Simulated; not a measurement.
# Hyperfine shifts in Na2VSiCO7 from spin-polarised DFT

How far does V shift the 23Na, 13C and 29Si resonances of Na2VSiCO7 at 330 K?

Main program and level: unnamed code; DFT, PBEsol+U, plane-wave PAW, default files (PAW set soft_2), collinear spin, scalar-relativistic.

### 1. The starting structure

It takes space group P2_1/m (No. 11, monoclinic). Conventional cell: a = 5.404 Å, b = 6.618 Å, c = 9.040 Å, α = 90.00°, β = 93.05°, γ = 90.00°. Nearest to V lie 6 O at 1.79 to 2.08 Å. Si has 4 O at 1.62 to 1.67 Å nearest. Nearest to Na lie 5 O at 2.29 to 2.51 Å. O has 1 Si at 1.62 Å and 1 V at 1.97 Å and 1 Na at 2.51 Å nearest. Nearest to O lie 1 Si at 1.67 Å and 1 V at 1.79 Å. Nearest to O lie 1 Si at 1.66 Å and 1 V at 1.84 Å and 2 Na at 2.44 Å. Farther neighbours and most contacts between anions are not listed.

The cell is a computed entry of the Materials Project; it need not be the form that is stable at ambient conditions. The atoms were relaxed beforehand at this level of theory at fixed cell, with all moments parallel.

### 2. Saturated spin state

With all V moments parallel, the spin density at each nucleus is that of the fully magnetised paramagnet. A Hubbard U holds the open shell closer to the ion than the plain functional does, which changes how much spin reaches the ligands.

input.yaml reads:

```yaml
crystal:
  lattice:
    - [5.4044226658, 0.0, 0.0]
    - [0.0, 6.618298, 0.0]
    - [-0.4809680083, 0.0, 9.0268946488]
  atoms:
    - { symbol: V, position: [0.7101499885, 0.25, 0.8594879209], spin: 1.0 }
    - { symbol: V, position: [0.2898500115, 0.75, 0.1405120791], spin: 1.0 }
    - { symbol: Si, position: [0.7614839489, 0.75, 0.9346583354] }
    - { symbol: Si, position: [0.2385160511, 0.25, 0.0653416646] }
    - { symbol: Na, position: [0.2744587591, 1.0027562792, 0.7166334932] }
    - { symbol: Na, position: [0.2744587591, 0.4972437208, 0.7166334932] }
    - { symbol: Na, position: [0.7255412409, -0.0027562792, 0.2833665068] }
    - { symbol: Na, position: [0.7255412409, 0.5027562792, 0.2833665068] }
    - { symbol: O, position: [0.6973748728, 0.9530771723, 0.8406992647] }
    - { symbol: O, position: [0.6973748728, 0.5469228277, 0.8406992647] }
    - { symbol: O, position: [0.3026251272, 0.4530771723, 0.1593007353] }
    - { symbol: O, position: [0.3026251272, 0.0469228277, 0.1593007353] }
    - { symbol: O, position: [0.0613816105, 0.75, 0.989437819] }
    - { symbol: O, position: [0.9386183895, 0.25, 0.010562181] }
    - { symbol: O, position: [0.3841110891, 0.25, 0.9086302127] }
    - { symbol: O, position: [0.6158889109, 0.75, 0.0913697873] }
    - { symbol: O, position: [0.9559077519, 0.25, 0.6916595631] }
    - { symbol: O, position: [0.0440922481, 0.75, 0.3083404369] }
    - { symbol: O, position: [0.5592341528, 0.25, 0.6430806131] }
    - { symbol: O, position: [0.4407658472, 0.75, 0.3569193869] }
    - { symbol: O, position: [0.1876701297, 0.75, 0.5481069934] }
    - { symbol: O, position: [0.8123298703, 0.25, 0.4518930066] }
    - { symbol: C, position: [0.7770417265, 0.25, 0.5872949559] }
    - { symbol: C, position: [0.2229582735, 0.75, 0.4127050441] }
magnetization:
  spin_polarized: true
kpoints:
  mp_grid: { grid: [4, 4, 3] }
scf:
  lower_state_search: "off"
  occupations: { method: fermi_dirac, width: 0.02 }
hamiltonian:
  xc: pbesol
  hubbard: [{ species: V, l: d, u_eff: 3.25 }]
output:
  efg:
    contact_densities: true
    quadrupole_moments_barn: { V: -0.052, Na: 0.104, O: -0.02558 }
  forces: false
  write_density: true
  write_potential: true
  elf: true
  volumetric_format: npy
```

On the command line:

```sh
dft run input.yaml --threads 4 --pin off --max-ram 16384MiB --backend cpu --events-out ev --progress --plain --runs-dir out
```

Numbers of over 12 decimals in the logs are rounded to 6 here.

Output:

```text
[a pick of lines, long numbers rounded; other set-up, energy and force rows are left out]
Functional definition: PBEsol
Crystal: 24 atoms, lattice volume = 322.875 Å³
Basis set: ecut = 420 eV, 6285 PW (Γ)
Symmetry: 4 space group operations
Magnetic group: BNS 11.50 (UNI 57), of the structure as read, at distance tolerance 6.9e-5 Å
k-points: 21 of 48
Functional: x = pbesol(κ = 0.804, μ = 0.123457), c = pbesol(β = 0.046)
SCF iter   1: F=—  HF=-21281.849669 eV  |F-HF|=—  |Δ(HF+E_count)|=         —  Δρ=5.38e-2 (↑5.38e-2 ↓4.48e-2)  dr2=4.15e1  dr2_m=4.25e-1  M=2.000 μB ∫|m|=3.254 μB  β_m=1.00  ethr=3.10e-3  ⟨swp⟩=6.2  Hψ=17293  notcnv=0  defer=95
preconditioner: auto → Kerker (q_TF=auto, 2.432 Å⁻¹)  [metal: Δε(μ)=0.009 eV  Ē_g=13.257 eV  σ=0.020 eV  W_gap=0.11  n_scr=78 (ndim 8)  ℏωp=22.1 eV  f_vac=0.100  D(μ)=8.68/eV (n_scr^D=52)]
SCF iter   2: F=—  HF=-21276.637964 eV  |F-HF|=—  |Δ(HF+E_count)|=    5.21e0  Δρ=3.16e-2 (↑3.16e-2 ↓2.92e-2)  dr2=1.49e1  dr2_m=8.52e-2  M=2.000 μB ∫|m|=3.071 μB  β_m=0.30  ethr=3.10e-3  ⟨swp⟩=3.0  Hψ=8837  notcnv=0  defer=741
SCF iter   3: F=—  HF=-21273.984302 eV  |F-HF|=—  |Δ(HF+E_count)|=    2.65e0  Δρ=1.85e-2 (↑1.85e-2 ↓1.60e-2)  dr2=5.61e0  dr2_m=7.75e-2  M=2.000 μB ∫|m|=3.029 μB  β_m=0.30  ethr=3.10e-3  ⟨swp⟩=2.0  Hψ=7580  notcnv=0  defer=743
SCF iter   4: F=—  HF=-21273.015330 eV  |F-HF|=—  |Δ(HF+E_count)|=   9.69e-1  Δρ=1.12e-2 (↑1.12e-2 ↓1.00e-2)  dr2=1.72e0  dr2_m=5.57e-2  M=2.000 μB ∫|m|=2.892 μB  β_m=0.30  ethr=3.10e-3  ⟨swp⟩=2.1  Hψ=7236  notcnv=0  defer=750
SCF iter   5: F=—  HF=-21272.757427 eV  |F-HF|=—  |Δ(HF+E_count)|=   2.58e-1  Δρ=6.66e-3 (↑6.66e-3 ↓5.91e-3)  dr2=6.16e-1  dr2_m=3.76e-2  M=2.000 μB ∫|m|=2.795 μB  β_m=0.30  ethr=1.06e-3  ⟨swp⟩=2.5  Hψ=6596  notcnv=0  defer=752
SCF iter   6: F=—  HF=-21272.800742 eV  |F-HF|=—  |Δ(HF+E_count)|=   4.33e-2  Δρ=5.24e-3 (↑3.87e-3 ↓5.24e-3)  dr2=2.85e-1  dr2_m=2.05e-2  M=2.000 μB ∫|m|=2.765 μB  β_m=0.30  ethr=3.80e-4  ⟨swp⟩=2.3  Hψ=4749  notcnv=0  defer=756
SCF iter   7: F=—  HF=-21272.877812 eV  |F-HF|=—  |Δ(HF+E_count)|=   7.71e-2  Δρ=3.92e-3 (↑2.59e-3 ↓3.92e-3)  dr2=1.74e-1  dr2_m=1.35e-2  M=2.000 μB ∫|m|=2.733 μB  β_m=0.30  ethr=1.76e-4  ⟨swp⟩=2.7  Hψ=6277  notcnv=0  defer=809
SCF iter   8: F=—  HF=-21272.918798 eV  |F-HF|=—  |Δ(HF+E_count)|=   4.10e-2  Δρ=2.93e-3 (↑2.93e-3 ↓1.88e-3)  dr2=7.27e-2  dr2_m=1.22e-2  M=2.000 μB ∫|m|=2.667 μB  β_m=0.30  ethr=1.07e-4  ⟨swp⟩=2.0  Hψ=6994  notcnv=0  defer=809
SCF iter   9: F=—  HF=-21272.942532 eV  |F-HF|=—  |Δ(HF+E_count)|=   2.37e-2  Δρ=1.85e-3 (↑1.85e-3 ↓1.83e-3)  dr2=4.50e-2  dr2_m=7.47e-3  M=2.000 μB ∫|m|=2.644 μB  β_m=0.30  ethr=4.49e-5  ⟨swp⟩=2.2  Hψ=5280  notcnv=0  defer=809
SCF iter  10: F=—  HF=-21272.961276 eV  |F-HF|=—  |Δ(HF+E_count)|=   1.87e-2  Δρ=1.68e-3 (↑1.68e-3 ↓1.43e-3)  dr2=1.98e-2  dr2_m=5.34e-3  M=2.000 μB ∫|m|=2.614 μB  β_m=0.30  ethr=2.78e-5  ⟨swp⟩=2.1  Hψ=5353  notcnv=0  defer=809
[...]
preconditioner: auto → Resta (q_TF=auto, 2.432 Å⁻¹)  ε∞=3.3  [insulator: Δε(μ)=1.406 eV  Ē_g=16.150 eV  σ=0.020 eV  W_gap=1.00  n_scr=78 (ndim 8)  ℏωp=24.3 eV  f_vac=0.224  D(μ)=0.00/eV (n_scr^D=0)  ε∞_Penn≈3.3]
[...]
SCF iter  19: F=—  HF=-21273.002453 eV  |F-HF|=—  |Δ(HF+E_count)|=   1.01e-4  Δρ=6.08e-5 (↑6.08e-5 ↓4.00e-5)  dr2=2.22e-5  dr2_m=1.66e-6  M=2.000 μB ∫|m|=2.461 μB  β_m=0.87  ethr=6.27e-8  ⟨swp⟩=2.0  Hψ=7060  notcnv=0  defer=865
SCF iter  20: F=—  HF=-21273.002522 eV  |F-HF|=—  |Δ(HF+E_count)|=   6.85e-5  Δρ=3.87e-5 (↑3.78e-5 ↓3.87e-5)  dr2=1.55e-5  dr2_m=1.62e-7  M=2.000 μB ∫|m|=2.461 μB  β_m=0.75  ethr=1.37e-8  ⟨swp⟩=2.0  Hψ=7486  notcnv=0  defer=866
SCF iter  21: F=—  HF=-21273.002521 eV  |F-HF|=—  |Δ(HF+E_count)|=   8.92e-7  Δρ=1.08e-5 (↑1.08e-5 ↓8.01e-6)  dr2=9.06e-7  dr2_m=6.15e-8  M=2.000 μB ∫|m|=2.461 μB  β_m=0.74  ethr=9.59e-9  ⟨swp⟩=2.0  Hψ=6437  notcnv=0  defer=866
SCF iter  22: F=—  HF=-21273.002522 eV  |F-HF|=—  |Δ(HF+E_count)|=   7.19e-7  Δρ=5.75e-6 (↑5.75e-6 ↓4.46e-6)  dr2=3.01e-7  dr2_m=1.28e-8  M=2.000 μB ∫|m|=2.461 μB  β_m=0.70  ethr=5.59e-10  ⟨swp⟩=2.0  Hψ=5968  notcnv=0  defer=866
iter 23 met the thresholds in force, and the SCF goes on: an eigenvalue changes by 0.21 meV, over its tolerance of 0.06 meV (output.eigenvalues, Limitations)
SCF iter  23: F=-21273.002522 eV  HF=-21273.002522 eV  |F-HF|=5.54e-8  |Δ(HF+E_count)|=   9.56e-8  Δρ=2.58e-6 (↑2.58e-6 ↓1.87e-6)  dr2=5.76e-8  dr2_m=4.41e-9  M=2.000 μB ∫|m|=2.461 μB  β_m=0.77  ethr=6.17e-11  ⟨swp⟩=12.4  Hψ=21713  notcnv=0
iter 24 met the thresholds in force, and the SCF goes on: an eigenvalue changes by 0.16 meV, over its tolerance of 0.06 meV (output.eigenvalues, Limitations)
SCF iter  24: F=-21273.002522 eV  HF=-21273.002522 eV  |F-HF|=2.51e-9  |Δ(HF+E_count)|=   7.40e-8  Δρ=1.30e-6 (↑1.30e-6 ↓7.08e-7)  dr2=1.47e-8  dr2_m=4.75e-10  M=2.000 μB ∫|m|=2.461 μB  β_m=1.00  ethr=3.56e-11  ⟨swp⟩=2.0  Hψ=12329  notcnv=0
SCF iter  25: F=-21273.002522 eV  HF=-21273.002522 eV  |F-HF|=1.49e-7  |Δ(HF+E_count)|=   3.67e-8  Δρ=3.35e-6 (↑3.35e-6 ↓3.13e-6)  dr2=1.61e-7  dr2_m=1.26e-10  M=2.000 μB ∫|m|=2.461 μB  β_m=1.00  ethr=9.07e-12  ⟨swp⟩=3.0  Hψ=7597  notcnv=0  κ⁻¹=1.0e0(r=1)
[...]
atom   6  Na V_zz =    +1.180693   η = 0.5904   by run symmetry: allowed   C_q = +2.9691 MHz
            electrostatic potential = -976.394038 V   contact ρ = 5875.739978 e/Å³   contact ρ_s (e/Å³): all electrons +0.002604, valence +0.002561
  atom   7  Na V_zz =    +1.180693   η = 0.5904   by run symmetry: allowed   C_q = +2.9691 MHz
            electrostatic potential = -976.394038 V   contact ρ = 5875.739978 e/Å³   contact ρ_s (e/Å³): all electrons +0.002604, valence +0.002561
  atom   8  Na V_zz =    +1.180693   η = 0.5904   by run symmetry: allowed   C_q = +2.9691 MHz
            electrostatic potential = -976.394038 V   contact ρ = 5875.739978 e/Å³   contact ρ_s (e/Å³): all electrons +0.002604, valence +0.002561
  atom   9  O  V_zz =    +6.795258   η = 0.3719   by run symmetry: allowed   C_q = -4.2030 MHz
            electrostatic potential = -618.907712 V   contact ρ = 2142.079890 e/Å³   contact ρ_s (e/Å³): all electrons +0.003138, valence +0.004051
  atom  10  O  V_zz =    +6.795258   η = 0.3719   by run symmetry: allowed   C_q = -4.2030 MHz
            electrostatic potential = -618.907712 V   contact ρ = 2142.079890 e/Å³   contact ρ_s (e/Å³): all electrons +0.003138, valence +0.004051
  atom  11  O  V_zz =    +6.795258   η = 0.3719   by run symmetry: allowed   C_q = -4.2030 MHz
            electrostatic potential = -618.907712 V   contact ρ = 2142.079890 e/Å³   contact ρ_s (e/Å³): all electrons +0.003138, valence +0.004051
  atom  12  O  V_zz =    +6.795258   η = 0.3719   by run symmetry: allowed   C_q = -4.2030 MHz
            electrostatic potential = -618.907712 V   contact ρ = 2142.079890 e/Å³   contact ρ_s (e/Å³): all electrons +0.003138, valence +0.004051
  atom  13  O  V_zz =    +5.251908   η = 0.9253   by run symmetry: allowed   C_q = -3.2484 MHz
            electrostatic potential = -617.964014 V   contact ρ = 2142.646356 e/Å³   contact ρ_s (e/Å³): all electrons -0.098439, valence -0.153519
  atom  14  O  V_zz =    +5.251908   η = 0.9253   by run symmetry: allowed   C_q = -3.2484 MHz
            electrostatic potential = -617.964014 V   contact ρ = 2142.646356 e/Å³   contact ρ_s (e/Å³): all electrons -0.098439, valence -0.153519
  atom  15  O  V_zz =    +6.603658   η = 0.6461   by run symmetry: allowed   C_q = -4.0845 MHz
            electrostatic potential = -618.266602 V   contact ρ = 2142.185203 e/Å³   contact ρ_s (e/Å³): all electrons -0.059753, valence -0.087207
  atom  16  O  V_zz =    +6.603658   η = 0.6461   by run symmetry: allowed   C_q = -4.0845 MHz
            electrostatic potential = -618.266602 V   contact ρ = 2142.185203 e/Å³   contact ρ_s (e/Å³): all electrons -0.059753, valence -0.087207
  atom  17  O  V_zz =   +10.071922   η = 0.0505   by run symmetry: allowed   C_q = -6.2297 MHz
            electrostatic potential = -617.667133 V   contact ρ = 2143.244015 e/Å³   contact ρ_s (e/Å³): all electrons -0.020820, valence -0.047359
  atom  18  O  V_zz =   +10.071922   η = 0.0505   by run symmetry: allowed   C_q = -6.2297 MHz
            electrostatic potential = -617.667133 V   contact ρ = 2143.244015 e/Å³   contact ρ_s (e/Å³): all electrons -0.020820, valence -0.047359
  atom  19  O  V_zz =   +10.097661   η = 0.1797   by run symmetry: allowed   C_q = -6.2456 MHz
            electrostatic potential = -617.783035 V   contact ρ = 2143.239389 e/Å³   contact ρ_s (e/Å³): all electrons -0.005713, valence -0.034714
  atom  20  O  V_zz =   +10.097661   η = 0.1797   by run symmetry: allowed   C_q = -6.2456 MHz
            electrostatic potential = -617.783035 V   contact ρ = 2143.239389 e/Å³   contact ρ_s (e/Å³): all electrons -0.005713, valence -0.034714
  atom  21  O  V_zz =   -11.936068   η = 0.7871   by run symmetry: allowed   C_q = +7.3827 MHz
            electrostatic potential = -618.192784 V   contact ρ = 2142.490417 e/Å³   contact ρ_s (e/Å³): all electrons -0.000733, valence +0.003979
  atom  22  O  V_zz =   -11.936068   η = 0.7871   by run symmetry: allowed   C_q = +7.3827 MHz
            electrostatic potential = -618.192784 V   contact ρ = 2142.490417 e/Å³   contact ρ_s (e/Å³): all electrons -0.000733, valence +0.003979
  atom  23  C  V_zz =    +2.351844   η = 0.3771   by run symmetry: allowed
            electrostatic potential = -407.102359 V   contact ρ = 860.067959 e/Å³   contact ρ_s (e/Å³): all electrons +0.012479, valence +0.018932
  atom  24  C  V_zz =    +2.351844   η = 0.3771   by run symmetry: allowed
            electrostatic potential = -407.102359 V   contact ρ = 860.067959 e/Å³   contact ρ_s (e/Å³): all electrons +0.012479, valence +0.018932
--- Band table (eV; the first three rows and the last of 42) ---
  k-point 0 ↑: bands = ["-61.8205", "-61.8205", "-46.1199", "-46.1198", "-46.1162", "-46.1161", "-36.0177", "-36.0176", "-35.6577", "-35.6575", "-35.5345", "-35.5343", "-18.8933", "-18.8574", "-18.3014", "-18.2477", "-18.2288", "-18.2277", "-18.2270", "-18.2193", "-18.1943", "-18.1901", "-18.1893", "-18.1739", "-18.1739", "-18.1696", "-15.8931", "-15.8654", "-15.4417", "-15.3187", "-15.3146", "-15.1304", "-14.1512",  [...]
  k-point 1 ↑: bands = ["-61.8205", "-61.8205", "-46.1199", "-46.1199", "-46.1162", "-46.1161", "-36.0177", "-36.0176", "-35.6577", "-35.6575", "-35.5345", "-35.5343", "-18.8940", "-18.8571", "-18.3014", "-18.2484", "-18.2288", "-18.2276", "-18.2271", "-18.2205", "-18.1915", "-18.1899", "-18.1895", "-18.1739", "-18.1739", "-18.1692", "-15.9190", "-15.8512", "-15.4261", "-15.3187", "-15.3146", "-15.1321", "-14.1508",  [...]
  k-point 2 ↑: bands = ["-61.8205", "-61.8205", "-46.1194", "-46.1193", "-46.1167", "-46.1167", "-36.0177", "-36.0176", "-35.6576", "-35.6575", "-35.5345", "-35.5343", "-18.8872", "-18.8618", "-18.2859", "-18.2459", "-18.2334", "-18.2317", "-18.2270", "-18.2172", "-18.2044", "-18.1970", "-18.1902", "-18.1861", "-18.1640", "-18.1627", "-15.8871", "-15.8670", "-15.3936", "-15.3181", "-15.3152", "-15.1700", "-14.1432",  [...]
  k-point 20 ↓: bands = ["-60.7849", "-60.7849", "-46.1181", "-46.1181", "-46.1174", "-46.1174", "-35.5404", "-35.5404", "-34.3646", "-34.3646", "-34.2492", "-34.2492", "-18.8707", "-18.8707", "-18.2666", "-18.2666", "-18.2416", "-18.2416", "-18.2233", "-18.2233", "-18.2126", "-18.2126", "-18.1941", "-18.1941", "-18.1317", "-18.1317", "-15.8612", "-15.8612", "-15.3663", "-15.3663", "-15.1885", "-15.1885", "-14.3327", [...]
Occupation matrices written to <dir>
[key lines of the parts left out:]
SCF converged after 26 iterations
Magnetization: 2.0000 μB (82.0000 up, 80.0000 down)
Free energy (F): -21273.002522 eV
Fermi energy:    4.437224 eV
```

Elapsed: 88 s, on 4 threads of Arm Neoverse V1, shared host; peak memory 2 GiB; 5.7 min of CPU time.

The cell holds 2.00 μB on 2 V, so S = 0.50. The contact field is B = (2μ₀/3) μB ρ_s, 7.769 T for 1 e/Å³, and A_iso = γB/(2πS) sums over all ions. The valence part leaves out the polarisation of the shells that the files keep in the core (H has none; for Li and Na most or all inner electrons count as valence):

| site | atom | atoms in cell | links to V | field (T) | valence part (T) | A_iso (MHz) |
| --- | --- | --- | --- | --- | --- | --- |
| Na | 5 | 4 | 2 V through links of 86 to 92° (3) and 115° (1) | 0.0202 | 0.0199 | 0.456 |
| C | 23 | 2 | 1 V through links of 93° (2) | 0.0970 | 0.147 | 2.08 |
| Si | 3 | 2 | 4 V through links of 135 to 141° (3) and 148° (1) | 0.917 | 0.922 | -15.5 |
| O(1) | 9 | 4 | bonded to 1 V at 1.97 Å | 0.0244 | 0.0315 | -0.282 |
| O(2) | 13 | 2 | bonded to 1 V at 1.79 Å | -0.765 | -1.19 | 8.83 |
| O(3) | 15 | 2 | bonded to 1 V at 1.84 Å | -0.464 | -0.678 | 5.36 |
| O(4) | 17 | 2 | bonded to 1 V at 2.07 Å | -0.162 | -0.368 | 1.87 |
| O(5) | 19 | 2 | bonded to 1 V at 2.08 Å | -0.0444 | -0.270 | 0.513 |
| O(6) | 21 | 2 | no V within 3.2 Å | -0.00569 | 0.0309 | 0.0658 |

Spin density in the ac plane at fractional y = 0.250, with atoms of V and Si and O and C within 0.2 Å of it.

Ten even steps from '_' (-0.54 × 1e-1 e/Å³) to '@' (8.94 × 1e-1 e/Å³), each cell a mean:
```
______________________________
__________________..::::______
__________________::@@##..____
__________________..@@@@..____
____________________----..____
______________________________
______________________________
______________________________
______________________________
______________________________
______________________________
______________________________
______________________________
______________________________
______________________________
______________________________
______________________________
______________________________
______________________________
______________________________
______________________________
______________________________
______________________________
______________________________
```
Columns run along a (5.4 Å), rows up along c (9.0 Å). Atoms in or near the plane, at fractional coordinates: V at (0.71, 0.86), Si at (0.24, 0.07), O at (0.94, 0.01), O at (0.38, 0.91), O at (0.96, 0.69), O at (0.56, 0.64), O at (0.81, 0.45), C at (0.78, 0.59).

(Part 1 of 2 ends here.)

[Logs are printed without paths, hosts, clocks, repeated set-up lines and the standing remarks that a program may print on its own settings, such as how far it seeks lower states.]

[Hosts, paths, dates, database ids (printed as entryN), source tags and the programs' standing remarks are cut or masked in the printed files.]
